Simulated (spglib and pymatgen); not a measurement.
Space group Pm-3m (No. 221); a = 3.5626 Å, b = 3.5626 Å, c = 3.5626 Å, α = 90.00°, β = 90.00°, γ = 90.00°

| atom | site | symmetry | x | y | z |
|---|---|---|---|---|---|
| Tb | 1a | m-3m | 0.0000 | 0.0000 | 0.0000 |
| Zn | 1b | m-3m | 0.5000 | 0.5000 | 0.5000 |

In a 2×2×2 supercell of the conventional cell, repeated periodically, the Tb atom at (0.0000, 0.0000, 0.0000) of the first cell is replaced by Sc; no atom relaxes.

### Question
Give the symmetry of the changed crystal and its independent sites.

### Answer
Cubic, point group m-3m (order 48, from 48), Pearson symbol cP16. Geometry alone; nothing is said of energy. Sites in one of the equivalent settings:

Space group Pm-3m (No. 221); a = 7.125 Å, b = 7.125 Å, c = 7.125 Å, α = 90.00°, β = 90.00°, γ = 90.00°

```
atom  site  symmetry       x       y       z
----  ----  --------  ------  ------  ------
Sc      1a      m-3m  0.0000  0.0000  0.0000
Tb      3d    4/mm.m  0.0000  0.0000  0.5000
Tb      3c    4/mm.m  0.0000  0.5000  0.5000
Tb      1b      m-3m  0.5000  0.5000  0.5000
Zn      8g       .3m  0.2500  0.2500  0.2500
```

The structure is the DFT-relaxed one (GGA, GGA+U or r2SCAN) of Materials Project entry mp-836. Worked out with spglib and pymatgen to 0.01 Å.
